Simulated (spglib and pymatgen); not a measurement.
# GdZnGe: one structure

```
CELL_PARAMETERS angstrom
      4.21858     0.00000     0.00000
     -2.10929     3.65340     0.00000
      0.00000     0.00000    16.02481
ATOMIC_POSITIONS crystal
  Gd 0.00000 0.00000 0.75000
  Gd 0.00000 0.00000 0.25000
  Gd 0.00000 0.00000 0.50000
  Gd 0.00000 0.00000 0.00000
  Zn 0.66667 0.33333 0.85313
  Zn 0.33333 0.66667 0.14687
  Zn 0.33333 0.66667 0.35313
  Zn 0.66667 0.33333 0.64687
  Ge 0.66667 0.33333 0.11442
  Ge 0.33333 0.66667 0.88558
  Ge 0.33333 0.66667 0.61442
  Ge 0.66667 0.33333 0.38558
```

Give it as an XYZ file.


```xyz
12
Lattice="4.2186 0.0000 0.0000 -2.1093 3.6534 0.0000 0.0000 0.0000 16.0248" Properties=species:S:1:pos:R:3 pbc="T T T"
Gd     0.0000     0.0000    12.0186
Gd     0.0000     0.0000     4.0062
Gd     0.0000     0.0000     8.0124
Gd     0.0000     0.0000     0.0000
Zn     2.1093     1.2178    13.6712
Zn     0.0000     2.4356     2.3536
Zn     0.0000     2.4356     5.6588
Zn     2.1093     1.2178    10.3660
Ge     2.1093     1.2178     1.8336
Ge     0.0000     2.4356    14.1913
Ge     0.0000     2.4356     9.8460
Ge     2.1093     1.2178     6.1788
```

Structure: Materials Project mp-13159, relaxed with DFT. By spglib and pymatgen, symprec 0.01 Å.
